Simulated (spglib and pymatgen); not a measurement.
# SrFeSn(PO4)3: one structure

Space group R-3, hexagonal axes (No. 148); a = 8.5998 Å, b = 8.5998 Å, c = 23.2135 Å, α = 90.00°, β = 90.00°, γ = 120.00°

| atom | site | symmetry | x | y | z |
|---|---|---|---|---|---|
| Sr | 3a | -3. | 0.0000 | 0.0000 | 0.0000 |
| Sr | 3b | -3. | 0.0000 | 0.0000 | 0.5000 |
| Fe | 6c | 3. | 0.0000 | 0.0000 | 0.1516 |
| Sn | 6c | 3. | 0.0000 | 0.0000 | 0.3507 |
| P | 18f | 1 | 0.2918 | 0.0034 | 0.2488 |
| O | 18f | 1 | 0.1827 | 0.1785 | 0.4109 |
| O | 18f | 1 | 0.1992 | 0.1509 | 0.0930 |
| O | 18f | 1 | 0.2171 | 0.0272 | 0.3072 |
| O | 18f | 1 | 0.0547 | 0.2151 | 0.1984 |

Compute the powder pattern for Cu Kα radiation (λ = 1.54184 Å).

Simulated powder pattern, Cu Kα, λ = 1.54184 Å (kinematic, ideal powder, no thermal factors, no anomalous dispersion; the 30 strongest lines at most, above 1 %, up to 2θ = 90°):

| 2θ (°) | I/Imax (%) | hkl |
|---|---|---|
| 11.44 | 6.4 | (0003) |
| 12.48 | 7.1 | (1 0 -1 1) |
| 19.39 | 9.6 | (1 0 -1 4) |
| 20.66 | 99 | (1 1 -2 0) |
| 23.67 | 57 | (1 1 -2 3)+(2 -1 -1 3) |
| 25.11 | 5.1 | (2 0 -2 2) |
| 28.48 | 12 | (0 2 -2 4) |
| 31.10 | 100 | (2 -1 -1 6)+(1 1 -2 6) |
| 32.03 | 7.2 | (2 1 -3 1)+(3 -1 -2 1) |
| 32.74 | 5.4 | (1 2 -3 2)+(3 -2 -1 2) |
| 33.13 | 6.0 | (0 1 -1 8) |
| 36.18 | 36 | (3 0 -3 0) |
| 39.37 | 7.1 | (2 0 -2 8) |
| 42.03 | 8.1 | (2 2 -4 0) |
| 43.30 | 20 | (0 3 -3 6)+(3 0 -3 6) |
| 44.86 | 15 | (1 2 -3 8)+(3 -2 -1 8) |
| 48.44 | 34 | (4 -2 -2 6)+(2 2 -4 6) |
| 50.99 | 6.6 | (2 1 -3 10)+(3 -1 -2 10) |
| 54.53 | 8.6 | (3 1 -4 8)+(4 -1 -3 8) |
| 56.63 | 23 | (1 4 -5 0)+(4 1 -5 0) |
| 60.69 | 8.5 | (0 3 -3 12)+(3 0 -3 12) |
| 61.19 | 8.1 | (2 0 -2 14) |
| 61.93 | 23 | (5 -4 -1 6)+(4 1 -5 6) |
| 65.08 | 7.0 | (3 3 -6 0) |
| 65.31 | 8.0 | (3 -2 -1 14)+(1 2 -3 14) |
| 73.20 | 6.2 | (4 -1 -3 14)+(3 1 -4 14) |
| 76.79 | 6.0 | (6 0 -6 0) |
| 80.55 | 5.1 | (2 5 -7 0)+(5 2 -7 0) |
| 80.76 | 6.2 | (2 3 -5 14)+(5 -3 -2 14) |
| 85.13 | 9.6 | (5 2 -7 6)+(7 -2 -5 6) |

The structure is the DFT-relaxed one (GGA, GGA+U or r2SCAN) of Materials Project entry mp-704950. Worked out with spglib and pymatgen to 0.01 Å.
